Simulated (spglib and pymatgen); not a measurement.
Input:

```
CELL_PARAMETERS angstrom
      5.94241    -4.26703     0.00000
      5.94241     4.26703     0.00000
     -5.85401     0.00000     6.15798
ATOMIC_POSITIONS crystal
  Bi 0.24946 0.24946 0.26388
  Bi 0.75054 0.75054 0.73612
  Bi 0.20332 0.20332 0.68578
  Bi 0.79668 0.79668 0.31422
  Pd 0.50000 0.00000 0.50000
  Pd 0.00000 0.50000 0.50000
  Pd 0.03118 0.03118 0.81260
  Pd 0.96882 0.96882 0.18740
  Pd 0.28518 0.71482 0.50000
  Pd 0.71482 0.28518 0.50000
  Se 0.31934 0.74184 0.81788
  Se 0.68066 0.25816 0.18212
  Se 0.25816 0.68066 0.18212
  Se 0.74184 0.31934 0.81788
```

Task: Determine the space group and list the independent atoms.

Result: Monoclinic, point group 2/m, Pearson symbol mS28; the primitive cell holds 14 atoms. Sites, in one of the equivalent choices of origin:

Space group C2/m (No. 12); a = 11.885 Å, b = 8.534 Å, c = 8.496 Å, α = γ = 90.00°, β = 133.55°

```
atom  site  symmetry       x       y       z
----  ----  --------  ------  ------  ------
Bi      4i         m  0.2495  0.0000  0.2639
Bi      4i         m  0.2033  0.0000  0.6858
Pd      4f        -1  0.2500  0.2500  0.5000
Pd      4i         m  0.0312  0.0000  0.8126
Pd      4h         2  0.5000  0.2148  0.5000
Se      8j         1  0.4694  0.2113  0.1821
```

The structure is the DFT-relaxed one (GGA, GGA+U or r2SCAN) of Materials Project entry mp-1103697. Worked out with spglib and pymatgen to 0.01 Å.
